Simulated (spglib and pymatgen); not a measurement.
**Sm(FeP3)4: a form to analyse**

This cell was written in a non-standard basis with a shifted origin.

```
Sm(FeP3)4
1.0
   -3.89786    -3.89786    -3.89786
   -7.79572     0.00000     0.00000
    0.00000     7.79572     0.00000
Fe P Sm
4 12 1
Direct
  0.11021   0.48505   0.78401
  0.11021   0.48505   0.28401
  0.11021   0.98505   0.78401
  0.11021   0.98505   0.28401
  0.61021   0.13212   0.93488
  0.30847   0.63592   0.28021
  0.90435   0.68711   0.43108
  0.61021   0.83798   0.63314
  0.31607   0.98125   0.13694
  0.91195   0.33418   0.28781
  0.61021   0.83798   0.93488
  0.31607   0.28299   0.13694
  0.90435   0.98885   0.43108
  0.61021   0.13212   0.63314
  0.30847   0.63592   0.98607
  0.91195   0.33418   0.58195
  0.61021   0.48505   0.78401
```

Find the space group, the conventional cell and the occupied Wyckoff positions.

Cubic, point group m-3, Pearson symbol cI34; the primitive cell holds 17 atoms. Sites, in one of the equivalent choices of origin:

Space group Im-3 (No. 204); a = 7.7957 Å, b = 7.7957 Å, c = 7.7957 Å, α = 90.00°, β = 90.00°, γ = 90.00°

| atom | site | symmetry | x | y | z |
|---|---|---|---|---|---|
| Sm | 2a | m-3. | 0.0000 | 0.0000 | 0.0000 |
| Fe | 8c | .-3. | 0.2500 | 0.2500 | 0.2500 |
| P | 24g | m.. | 0.0000 | 0.3529 | 0.1509 |

Structure: Materials Project mp-1105927, relaxed with DFT. Worked out with spglib and pymatgen to 0.01 Å.
